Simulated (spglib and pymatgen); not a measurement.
Total pair distribution g(r) of the ideal crystal, all pairs weighted alike, broadened by a Gaussian of σ = 0.08 Å:

| r (Å) | g(r) |
|---|---|
| 2.2 | 0.00 |
| 2.3 | 0.03 |
| 2.4 | 0.52 |
| 2.5 | 2.57 |
| 2.6 | 3.82 |
| 2.7 | 2.93 |
| 2.8 | 2.98 |
| 2.9 | 2.30 |
| 3.0 | 0.88 |
| 3.1 | 0.34 |
| 3.2 | 1.20 |
| 3.3 | 1.34 |
| 3.4 | 0.32 |
| 3.5 | 0.02 |
| 3.6 | 0.05 |
| 3.7 | 0.53 |
| 3.8 | 1.42 |
| 3.9 | 1.32 |
| 4.0 | 1.18 |
| 4.1 | 0.93 |
| 4.2 | 0.68 |
| 4.3 | 0.68 |
| 4.4 | 1.18 |
| 4.5 | 1.63 |
| 4.6 | 1.15 |
| 4.7 | 1.00 |
| 4.8 | 0.86 |
| 4.9 | 0.30 |
| 5.0 | 0.39 |
| 5.1 | 0.80 |
| 5.2 | 1.05 |
| 5.3 | 1.65 |
| 5.4 | 1.65 |
| 5.5 | 1.02 |
| 5.6 | 0.79 |
| 5.7 | 0.52 |
| 5.8 | 0.54 |
| 5.9 | 0.55 |
| 6.0 | 0.94 |

Task: Which structure gives this pair distribution?
A) NiTePd, Pnma (No. 62), a = 8.3751 Å, b = 3.7967 Å, c = 6.2771 Å, α = β = γ = 90.00°
B) NbNiTe2, Pmna (No. 53), a = 7.9829 Å, b = 7.5024 Å, c = 6.3390 Å, α = β = γ = 90.00°
C) CoNiTe4, P2/m (No. 10), a = 5.5386 Å, b = 3.8170 Å, c = 6.6367 Å, α = γ = 90.00°, β = 90.51°
D) Ni(TePd)2, Ibam (No. 72), a = 6.3665 Å, b = 11.4497 Å, c = 5.1230 Å, α = β = γ = 90.00°

Result: B, NbNiTe2, Pmna (No. 53), a = 7.9829 Å, b = 7.5024 Å, c = 6.3390 Å, α = β = γ = 90.00°

Other candidates: NiTePd, DFT-relaxed, Materials Project mp-569511; CoNiTe4, DFT-relaxed, Materials Project mp-1226048; Ni(TePd)2, DFT-relaxed, Materials Project mp-12463.

Structure: Materials Project mp-20506, relaxed with DFT. By spglib and pymatgen, symprec 0.01 Å.
